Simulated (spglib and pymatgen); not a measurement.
Total pair distribution g(r) of the ideal crystal, all pairs weighted alike, broadened by a Gaussian of σ = 0.08 Å:

(r (Å), g(r)): (1.6, 0.00); (1.7, 0.09); (1.8, 0.86); (1.9, 2.48); (2.0, 2.23); (2.1, 0.53); (2.2, 0.08); (2.3, 0.56); (2.4, 1.57); (2.5, 1.64); (2.6, 1.36); (2.7, 0.50); (2.8, 0.42); (2.9, 1.02); (3.0, 1.50); (3.1, 1.17); (3.2, 1.19); (3.3, 1.94); (3.4, 1.71); (3.5, 1.26); (3.6, 0.62); (3.7, 0.56); (3.8, 1.20); (3.9, 0.81); (4.0, 0.40); (4.1, 0.50); (4.2, 0.29); (4.3, 0.55); (4.4, 1.15); (4.5, 1.18); (4.6, 1.17); (4.7, 1.28); (4.8, 1.06); (4.9, 0.82); (5.0, 0.83); (5.1, 0.74); (5.2, 0.60); (5.3, 0.96); (5.4, 1.65); (5.5, 1.95); (5.6, 1.37); (5.7, 1.39); (5.8, 1.13); (5.9, 0.68); (6.0, 0.54)

To which candidate does the pair distribution belong?
A. Tm2Cr2C3, C2/m (No. 12), a = 10.4090 Å, b = 3.2940 Å, c = 5.4641 Å, α = γ = 90.00°, β = 106.11°
B. Tm4Ni2C5, Pmm2 (No. 25), a = 3.5493 Å, b = 11.4080 Å, c = 3.6421 Å, α = β = γ = 90.00°
C. TmNiC2, Amm2 (No. 38), a = 3.4937 Å, b = 4.4669 Å, c = 5.9349 Å, α = β = γ = 90.00°
D. Cr2Rh2C, R-3m, hexagonal axes (No. 166), a = b = 2.7241 Å, c = 26.1243 Å, α = β = 90.00°, γ = 120.00°

A, Tm2Cr2C3, C2/m (No. 12), a = 10.4090 Å, b = 3.2940 Å, c = 5.4641 Å, α = γ = 90.00°, β = 106.11°

Other candidates: Cr2Rh2C, DFT-relaxed, Materials Project mp-1226355; TmNiC2, DFT-relaxed, Materials Project mp-4037; Tm4Ni2C5, DFT-relaxed, Materials Project mp-1205529.

The structure is the DFT-relaxed one (GGA, GGA+U or r2SCAN) of Materials Project entry mp-1025181. Worked out with spglib and pymatgen to 0.01 Å.
